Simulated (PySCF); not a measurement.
FIMg, singlet, at a GFN2-xTB geometry (such geometries of metal compounds can be far from the true shape) (core potentials on I). Base run: PySCF with HF/def2-SVP, TDA.

Here is a job for PySCF.
```python
from pyscf import gto, scf, tdscf

mol = gto.Mole()
mol.atom = '''
    Mg    1.51476287   -0.06838374   -0.70732490
    F     2.32400393    0.84830290   -1.89046819
    I    -0.73760736   -0.12856833    0.48117193
'''
mol.basis = 'def2-svp'
mol.ecp = {'I': 'def2-svp'}
mol.verbose = 4
mol.build()

mf = scf.RHF(mol)
mf.kernel()
td = mf.TDA()
td.nstates = 5
td.kernel()
td.analyze(verbose=3)
```

The base run was repeated with changes; each row names its change, and settings that it needs were set with it.

```json
[
 {"change": "base", "first excitation (eV)": "5.03", "oscillator strength of the first": "0.035", "second (eV)": "5.07", "core-seconds (rough)": "1"},
 {"change": "functional = wb97x", "first excitation (eV)": "4.60", "oscillator strength of the first": "0.030", "second (eV)": "4.61", "core-seconds (rough)": "10"},
 {"change": "conv_tol = 1e-3", "first excitation (eV)": "5.03", "oscillator strength of the first": "0.035", "second (eV)": "5.07", "core-seconds (rough)": "0.9"},
 {"change": "nstates = 10", "first excitation (eV)": "5.03", "oscillator strength of the first": "0.035", "second (eV)": "5.07", "core-seconds (rough)": "2"},
 {"change": "functional = lc_wpbe", "first excitation (eV)": "4.85", "oscillator strength of the first": "0.029", "second (eV)": "4.87", "core-seconds (rough)": "20"},
 {"change": "functional = pbe0", "first excitation (eV)": "3.99", "oscillator strength of the first": "0.020", "second (eV)": "4.01", "core-seconds (rough)": "10"},
 {"change": "functional = m062x", "first excitation (eV)": "4.21", "oscillator strength of the first": "0.024", "second (eV)": "4.23", "core-seconds (rough)": "20"},
 {"change": "states = triplets", "first excitation (eV)": "4.57", "oscillator strength of the first": "-", "second (eV)": "4.71", "core-seconds (rough)": "1"},
 {"change": "functional = camb3lyp", "first excitation (eV)": "4.12", "oscillator strength of the first": "0.020", "second (eV)": "4.13", "core-seconds (rough)": "10"},
 {"change": "functional = bhandhlyp", "first excitation (eV)": "4.22", "oscillator strength of the first": "0.021", "second (eV)": "4.24", "core-seconds (rough)": "9"},
 {"change": "functional = blyp", "first excitation (eV)": "3.28", "oscillator strength of the first": "0.014", "second (eV)": "3.28", "core-seconds (rough)": "7"}
]
```

An iterative solver can miss low states, so a row lists the states that it found.
